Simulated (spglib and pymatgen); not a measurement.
**Tb$_{2}$Al$_{6}$Si$_{4}$Au: a form to analyse**

A powder of Tb₂Al₆Si₄Au is trigonal.

Simulated powder pattern, Co Kα, λ = 1.79026 Å (kinematic, ideal powder, no thermal factors, no anomalous dispersion; the 18 strongest lines at most, above 1 %, up to 2θ = 90°):

```tsv
2θ (°)	I/Imax (%)
6.09	35
18.35	55
24.55	12
28.91	41
29.79	12
30.44	31
32.10	100
40.99	28
43.69	11
44.18	57
50.68	58
54.35	23
56.93	24
61.26	17
69.10	18
69.46	15
83.42	15
86.07	9.8
```

Problem. What lattice and cell parameters give these lines?

Solution. Centring R, a = b = 4.183 Å, c = 50.519 Å, α = β = 90.00°, γ = 120.00°. Lines: 6.09° (0003), 18.35° (0009), 24.55° (0 0 0 12), 28.91° (0 1 -1 2), 29.79° (1 0 -1 4), 30.44° (0 1 -1 5), 32.10° (1 0 -1 7), 40.99° (0 1 -1 14), 43.69° (0 0 0 21), 44.18° (1 0 -1 16), 50.68° (1 1 -2 0), 54.35° (1 1 -2 9), 56.93° (0 1 -1 23), 61.26° (0 2 -2 7), 69.10° (1 1 -2 21), 69.46° (0 2 -2 16), 83.42° (2 1 -3 7), 86.07° (1 1 -2 30). The structure behind the pattern has space group R-3m, hexagonal axes (No. 166); the lines alone need not fix it.

The structure is the DFT-relaxed one (GGA, GGA+U or r2SCAN) of Materials Project entry mp-11629. Worked out with spglib and pymatgen to 0.01 Å.
